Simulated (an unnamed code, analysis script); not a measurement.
# Ni3Sn2S2: energy less the state without spin against total moment, fitted and tested on a withheld row

System: Ni3Sn2S2, 3 Ni, 2 Sn and 2 S in the cell, space group R-3m. Cell as run: a = 5.404, b = 5.404, c = 5.404 Å, angles 60.7, 60.7, 60.7°, 7 atoms. From the study “Fixed-spin-moment curve of Ni3Sn2S2”.

Method: Free energy against the fixed total moment and moment against field, from collinear runs; PBE, PAW default (analysis script 1). Settings shared by all rows: cutoff 420 eV, 9×9×9 k-mesh, Fermi-Dirac occupations, smearing width 0.05 eV. From parallel starts in this cell no moment survives, so no ferromagnetic state is found at this level (opposed orders were not tried), and it is far: a cell moment of 1.5 μB costs 224 meV.

Results; the value marked ? is withheld:

```csv
total moment (μB/cell),energy less the state without spin (meV/cell)
0,0
0.5,18
1,89
1.5,?
2,424
2.5,674
3,970
3.5,1317
4,1728
4.5,2244
```

Q: What energy less the state without spin should the row at total moment = 1.5 μB/cell hold? Fit a suitable law to the other rows.

**Law.** Time reversal makes the energy even in the moment, so it is expanded as a Landau series from the state without spin. In symbols, E = c2 M² + c4 M⁴ + c6 M⁶, with energy less the state without spin in meV/cell.

**Fit.** Least squares on 8 rows gives c2 = 108.4, c4 = -0.37708 and c6 = 0.02411.

```csv
total moment (μB/cell),computed,fit,computed − fit
0.5,18,27.1,-9.1
1,89,108.0,-19.0
2,424,429.1,-5.1
2.5,674,668.7,5.3
3,970,962.6,7.4
3.5,1317,1315.6,1.4
4,1728,1736.6,-8.6
4.5,2244,2240.7,3.3
```

The quadratic term is positive, so within this fit the state without spin is locally stable against a small uniform moment.

**Prediction.** At total moment = 1.5 μB/cell the law predicts 242.3 meV/cell. The computed value is 224 meV/cell, 18.3 below the prediction. The row lies between fitted rows, so this is an interpolation. The miss is 2 times the rms residual of the fit, 9.0.

Wall times in the study that this comes from, which may hold more runs than are used here (unnamed code, Ni3Sn2S2, 7 atoms, cutoff 420 eV), on shared hosts:

| run | level | k-mesh | hardware | runs | wall time |
| --- | --- | --- | --- | --- | --- |
| SCF | PBE, spin-polarised | 8×8×8 | 1 thread of Arm Neoverse V2 | 1 | 88 s |
| SCF | PBE, spin-polarised | 9×9×9 | 2 threads of Arm Neoverse V2 | 1 | 49 s |
| SCF | PBE | 9×9×9 | 1 thread of Arm Neoverse V2 | 2 | 25 to 29 s each |
| SCF | PBE, spin-polarised | 9×9×9 | 1 thread of Arm Neoverse V2 | 13 | 91 s to 4.7 min each |
| SCF (altered settings) | PBE, spin-polarised | 9×9×9 | 2 threads of Arm Neoverse V2 | 1 | 1.8 min |

[Logs and program files are shortened in this print: banners, set-up blocks, solver, clock and traceback lines can be left out without a mark of their own.]

[Logs are printed without paths, hosts, clocks, repeated set-up lines and the standing remarks that a program may print on its own settings, such as how far it seeks lower states.]

[Hosts, paths, dates, database ids (printed as entryN), source tags and the programs' standing remarks are cut or masked in the printed files.]
